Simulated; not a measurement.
Breaking the O3–H4 bond in BH3OSe (SMILES OB[SeH]) (multiplicity 1 held, fragments rigid). Energies count from the point at 0.963 Å.
Geometry at that point (charge 0, multiplicity 1):
```xyz
6

B     -0.6377     0.6443    -0.8627
H     -1.3256     0.1746    -1.7107
O     -0.5168     1.9878    -0.8030
H      0.0495     2.3262    -0.1015
Se     0.2254    -0.6459     0.3345
H      0.9366     0.3349     1.1763
```

Restricted levels (R-, RO-) in cc, def2 and unpolarised 6-31G sets keep to the state of the molecule at rest. Unrestricted levels (U-) break spin symmetry where that is lower. Active spaces are followed from a long bond inwards. Levels need not reach the same state.

Correlated levels freeze the cores. Filled d and f shells under p-block atoms count as core.

Run with an electronic-structure code.

Energies in eV.

```json
[
 {"R (Å)": "0.770", "U-SCS-MP2/cc-pVDZ": "1.64", "R-CCSD(T)/cc-pVDZ": "1.64", "U-CCSD(T)/cc-pVDZ": "1.64", "FIC-MRCISD on CASSCF(4,3)/cc-pVDZ": "1.60", "FIC-MRCISD+Q on CASSCF(4,3)/cc-pVDZ": "1.63"},
 {"R (Å)": "0.867", "U-SCS-MP2/cc-pVDZ": "0.33", "R-CCSD(T)/cc-pVDZ": "0.33", "U-CCSD(T)/cc-pVDZ": "0.33", "FIC-MRCISD on CASSCF(4,3)/cc-pVDZ": "0.31", "FIC-MRCISD+Q on CASSCF(4,3)/cc-pVDZ": "0.32"},
 {"R (Å)": "0.963", "U-SCS-MP2/cc-pVDZ": "0.00", "R-CCSD(T)/cc-pVDZ": "0.00", "U-CCSD(T)/cc-pVDZ": "0.00", "FIC-MRCISD on CASSCF(4,3)/cc-pVDZ": "0.00", "FIC-MRCISD+Q on CASSCF(4,3)/cc-pVDZ": "0.00"},
 {"R (Å)": "1.059", "U-SCS-MP2/cc-pVDZ": "0.19", "R-CCSD(T)/cc-pVDZ": "0.18", "U-CCSD(T)/cc-pVDZ": "0.18", "FIC-MRCISD on CASSCF(4,3)/cc-pVDZ": "0.20", "FIC-MRCISD+Q on CASSCF(4,3)/cc-pVDZ": "0.19"},
 {"R (Å)": "1.156", "U-SCS-MP2/cc-pVDZ": "0.63", "R-CCSD(T)/cc-pVDZ": "0.62", "U-CCSD(T)/cc-pVDZ": "0.62", "FIC-MRCISD on CASSCF(4,3)/cc-pVDZ": "0.64", "FIC-MRCISD+Q on CASSCF(4,3)/cc-pVDZ": "0.63"},
 {"R (Å)": "1.300", "U-SCS-MP2/cc-pVDZ": "1.47", "R-CCSD(T)/cc-pVDZ": "1.44", "U-CCSD(T)/cc-pVDZ": "1.44", "FIC-MRCISD on CASSCF(4,3)/cc-pVDZ": "1.47", "FIC-MRCISD+Q on CASSCF(4,3)/cc-pVDZ": "1.45"},
 {"R (Å)": "1.444", "U-SCS-MP2/cc-pVDZ": "2.91", "R-CCSD(T)/cc-pVDZ": "2.25", "U-CCSD(T)/cc-pVDZ": "2.27", "FIC-MRCISD on CASSCF(4,3)/cc-pVDZ": "2.29", "FIC-MRCISD+Q on CASSCF(4,3)/cc-pVDZ": "2.28"},
 {"R (Å)": "1.685", "U-SCS-MP2/cc-pVDZ": "4.33", "R-CCSD(T)/cc-pVDZ": "3.34", "U-CCSD(T)/cc-pVDZ": "3.42", "FIC-MRCISD on CASSCF(4,3)/cc-pVDZ": "3.38", "FIC-MRCISD+Q on CASSCF(4,3)/cc-pVDZ": "3.37"},
 {"R (Å)": "1.926", "U-SCS-MP2/cc-pVDZ": "4.68", "R-CCSD(T)/cc-pVDZ": "3.99", "U-CCSD(T)/cc-pVDZ": "4.17", "FIC-MRCISD on CASSCF(4,3)/cc-pVDZ": "4.03", "FIC-MRCISD+Q on CASSCF(4,3)/cc-pVDZ": "4.02"},
 {"R (Å)": "2.215", "U-SCS-MP2/cc-pVDZ": "4.78", "R-CCSD(T)/cc-pVDZ": "4.31", "U-CCSD(T)/cc-pVDZ": "4.47", "FIC-MRCISD on CASSCF(4,3)/cc-pVDZ": "4.39", "FIC-MRCISD+Q on CASSCF(4,3)/cc-pVDZ": "4.39"},
 {"R (Å)": "2.600", "U-SCS-MP2/cc-pVDZ": "4.79", "R-CCSD(T)/cc-pVDZ": "4.32", "U-CCSD(T)/cc-pVDZ": "4.52", "FIC-MRCISD on CASSCF(4,3)/cc-pVDZ": "4.55", "FIC-MRCISD+Q on CASSCF(4,3)/cc-pVDZ": "4.55"},
 {"R (Å)": "3.082", "U-SCS-MP2/cc-pVDZ": "4.78", "R-CCSD(T)/cc-pVDZ": "4.14", "U-CCSD(T)/cc-pVDZ": "4.52", "FIC-MRCISD on CASSCF(4,3)/cc-pVDZ": "4.59", "FIC-MRCISD+Q on CASSCF(4,3)/cc-pVDZ": "4.59"}
]
```

Doubts at one or more of the structures used: a spin-contaminated determinant (U-SCS-MP2/cc-pVDZ, U-CCSD(T)/cc-pVDZ); a restricted determinant that unrestricted orbitals would lower (R-CCSD(T)/cc-pVDZ); other coupled-cluster roots lie near (R-CCSD(T)/cc-pVDZ); T1 above 0.05 (U-CCSD(T)/cc-pVDZ); active orbitals that take no part (FIC-MRCISD on CASSCF(4,3)/cc-pVDZ, FIC-MRCISD+Q on CASSCF(4,3)/cc-pVDZ).
